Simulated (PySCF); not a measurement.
Gas-phase reaction: 2 Ge2H6 + 3 GeCl4 = 5 GeH2Cl2 + 2 GeHCl

Computed with PySCF and rigid-rotor harmonic-oscillator thermochemistry at 1 bar. † marks an energy on the PBE0/def2-TZVP geometry and frequencies. CCSD(T) freezes the core. All species are closed-shell singlets. Ge: all electrons, no relativistic terms. GeHCl: computed as isolated molecules; such fragments, hydroxides, amides, oligomers or adducts are transient or little studied in the gas. CCSD(T) isn't extrapolated to the basis-set limit.

M06-2X/def2-TZVP† gives ΔH°(298 K) = 221 kJ.

Question: What do CCSD(T)/def2-TZVPP†, HF/def2-TZVP†, LDA/def2-TZVP† give?

Answer: CCSD(T)/def2-TZVPP†: 274 kJ; HF/def2-TZVP†: 158 kJ; LDA/def2-TZVP†: 323 kJ. For scale, ΔH°(298 K) is 221 kJ at this level, 236 kJ at ωB97M-V/def2-TZVP†, and runs from 138 to 323 kJ over the 19 levels computed.
